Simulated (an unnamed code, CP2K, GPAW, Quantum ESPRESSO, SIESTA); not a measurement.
Y₃PbC (P1, 5 atoms in the cell) computed with different codes at matched settings

Self-consistent single point, at a second geometry (lattice scaled by 0.98). First geometry:

```xyz
5
Lattice="4.9095 0.0000 0.0000 0.0000 4.9095 0.0000 0.0000 0.0000 4.9095" Properties=species:S:1:pos:R:3 pbc="T T T"
Y      2.4143    -0.0484     2.4844
Y      0.0031     2.4111     2.4165
Y      2.4822     2.4859    -0.0055
Pb    -0.0212     0.0122     0.0218
C      2.4859     2.5034     2.4471
```

Shared settings, as the unnamed code writes them: kpoints.mp_grid.grid = 4 4 4; scf.occupations.method = gaussian; scf.occupations.width = 0.05 eV. Potentials and cutoffs stand in the table.

```json
[
 {"code": "Quantum ESPRESSO", "model": "PBEsol, GBRV 1.5 ultrasoft (PBESOL) pseudopotentials", "ΔF from the first geometry (meV/atom)": "0.1", "pressure (GPa)": "2.56", "largest force (eV/Å)": "0.843", "cutoff": "40 Ry"},
 {"code": "unnamed code", "model": "PBEsol, PAW files made with PBE", "ΔF from the first geometry (meV/atom)": "0.3", "pressure (GPa)": "2.68", "largest force (eV/Å)": "0.841", "cutoff": "default"},
 {"code": "CP2K", "model": "PBEsol, GPW, DZVP-MOLOPT-PBE-GTH basis, GTH-PBE potentials (POTENTIAL_UZH)", "ΔF from the first geometry (meV/atom)": "15.3", "pressure (GPa)": "4.66", "largest force (eV/Å)": "0.862", "cutoff": "grid 500 Ry"},
 {"code": "GPAW", "model": "PBEsol, GPAW PAW datasets PBEsol (made by gpaw-setup)", "ΔF from the first geometry (meV/atom)": "-2.1", "pressure (GPa)": "–", "largest force (eV/Å)": "0.834", "cutoff": "900 eV"},
 {"code": "SIESTA", "model": "GGA PBEsol, numerical atomic orbitals TZP, PseudoDojo PBEsol standard norm-conserving potentials (rewritten from UPF to PSML)", "ΔF from the first geometry (meV/atom)": "-5.8", "pressure (GPa)": "2.07", "largest force (eV/Å)": "0.900", "cutoff": "grid 300 Ry"}
]
```

Size of the force on each atom (eV/Å): Sizes of forces hide their directions.

```tsv
code	Y1	Y2	Y3	Pb4	C5
Quantum ESPRESSO	0.843	0.290	0.339	0.155	0.666
unnamed code	0.841	0.291	0.339	0.155	0.665
CP2K	0.862	0.314	0.355	0.167	0.676
GPAW	0.834	0.290	0.339	0.154	0.654
SIESTA	0.900	0.303	0.337	0.159	0.732
```

A dash marks a value that a program does not give, or that is left out as unsure.

On the unnamed code's run: spin-orbit coupling is off.

The spread over the programs that give each value: ΔF from the first geometry within 21.1 meV/atom; pressure within 2.59 GPa; largest force within 0.066 eV/Å.

CP2K and SIESTA use small atom-centred bases, whose incompleteness enters pressures, forces and empty levels differently from a plane-wave cutoff. The unnamed code's pressure is given at a fixed set of plane waves, as the other plane-wave codes print theirs; with its correction for the finite basis it is 2.72 GPa. The pressure of GPAW is left out: its cutoff lies under the one at which its stress was checked. In the pressure, CP2K (by 2.04) lies more than 1 GPa from the median of the plane-wave programs.

The starting cell comes from a database of computed structures (which also holds hypothetical and non-ambient phases and stackings), without a prior relaxation at this level. Its atoms were displaced at random from the sites of space group no. 221. For this run, on top of that: lattice scaled by 0.98.

Keys are those of the unnamed code.
